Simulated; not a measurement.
Gas-phase reaction in SMILES: CCCO[SiH2]N -> CCN[SiH2]OC
Structures are relaxed separately at B3LYP-D3(BJ)/def2-TZVP, one conformer each, not searched for the lowest.

Wanted: isomerisation energy (electronic energy difference), in kcal/mol. Cores are frozen in the correlated levels unless marked. No spin-orbit coupling. No relativistic terms. Basis-set limits of correlation are two-point, X^-3; Hartree-Fock from the larger set.

```csv
level,program,isomerisation energy (kcal/mol)
SVWN5/def2-TZVPD,unnamed code,___
revPBE-D4/def2-TZVPD,unnamed code + dftd4,___
PBE0/def2-TZVP,unnamed code,9.8
r2SCANh-D4/def2-TZVPD,unnamed code + dftd4,10.0
CAM-B3LYP/def2-TZVPD,unnamed code,9.8
"CCSD(T)/CBS(cc-pV(T+d)Z,cc-pV(Q+d)Z)",unnamed code,___
```

Some entries are withheld; supply them.


- SVWN5/def2-TZVPD, isomerisation energy (kcal/mol): 9.0
- revPBE-D4/def2-TZVPD, isomerisation energy (kcal/mol): 8.3
- CCSD(T)/CBS(cc-pV(T+d)Z,cc-pV(Q+d)Z), isomerisation energy (kcal/mol): 10.1
